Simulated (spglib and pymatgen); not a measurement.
```cif
data_F15O3V6
_chemical_formula_sum 'V6 O3 F15'
_space_group_name_H-M_alt 'P32'
_space_group_IT_number 145
_space_group_name_Hall 'P 32'
_cell_length_a 5.09076
_cell_length_b 5.09076
_cell_length_c 13.25015
_cell_angle_alpha 90.000
_cell_angle_beta 90.000
_cell_angle_gamma 120.000
loop_
_atom_site_label
_atom_site_type_symbol
_atom_site_symmetry_multiplicity
_atom_site_Wyckoff_symbol
_atom_site_fract_x
_atom_site_fract_y
_atom_site_fract_z
_atom_site_occupancy
V1 V 3 a 0.31100 0.33260 0.16467 1
V2 V 3 a 0.64150 0.00870 0.33983 1
O1 O 3 a 0.06300 0.41460 0.08333 1
F1 F 3 a 0.39920 0.04730 0.74700 1
F2 F 3 a 0.26020 0.00220 0.08327 1
F3 F 3 a 0.07000 0.00520 0.58597 1
F4 F 3 a 0.39420 0.67280 0.24800 1
F5 F 3 a 0.61020 0.28310 0.24790 1
```

### Question
Compute the powder pattern for neutron radiation (λ = 1.5401 Å).

### Answer
Simulated powder pattern, neutron, λ = 1.5401 Å (kinematic, ideal powder, no thermal factors, coherent scattering alone; the 30 strongest lines at most, above 1 %, up to 2θ = 90°):

```
2θ (°)  d (Å)  I/Imax (%)                      hkl
------  -----  ----------  -----------------------
24.22   3.670         8.0    (0 1 -1 2)+(1 0 -1 2)
33.81   2.648         6.7    (1 0 -1 4)+(0 1 -1 4)
35.22   2.545          27               (1 1 -2 0)
40.82   2.208          34                   (0006)
40.87   2.205         100   (2 -1 -1 3)+(1 1 -2 3)
43.20   2.092          25    (2 0 -2 2)+(0 2 -2 2)
49.62   1.835          17    (0 2 -2 4)+(2 0 -2 4)
54.99   1.668          20   (1 1 -2 6)+(2 -1 -1 6)
55.52   1.653          21   (3 -1 -2 1)+(2 1 -3 1)
59.56   1.550         2.5    (0 1 -1 8)+(1 0 -1 8)
63.20   1.470          14               (3 0 -3 0)
66.17   1.411          16   (1 2 -3 5)+(3 -2 -1 5)
71.12   1.324         9.5    (2 0 -2 8)+(0 2 -2 8)
74.35   1.274          39   (2 -1 -1 9)+(1 1 -2 9)
74.72   1.269         1.3  (1 0 -1 10)+(0 1 -1 10)
76.00   1.251          14   (3 -1 -2 7)+(2 1 -3 7)
78.01   1.223          24    (0 3 -3 6)+(3 0 -3 6)
78.05   1.223          15   (4 -2 -2 3)+(2 2 -4 3)
78.46   1.218          32   (4 -3 -1 1)+(1 3 -4 1)
79.64   1.202          12   (3 1 -4 2)+(4 -1 -3 2)
84.33   1.147          13   (4 -3 -1 4)+(1 3 -4 4)
85.39   1.136         9.2  (0 2 -2 10)+(2 0 -2 10)
87.83   1.110          29   (4 -1 -3 5)+(3 1 -4 5)
88.44   1.104        10.0               (0 0 0 12)
```

Coordinates from mp-1648259 of the Materials Project (computed, not measured). (spglib and pymatgen; tolerance 0.01 Å.)
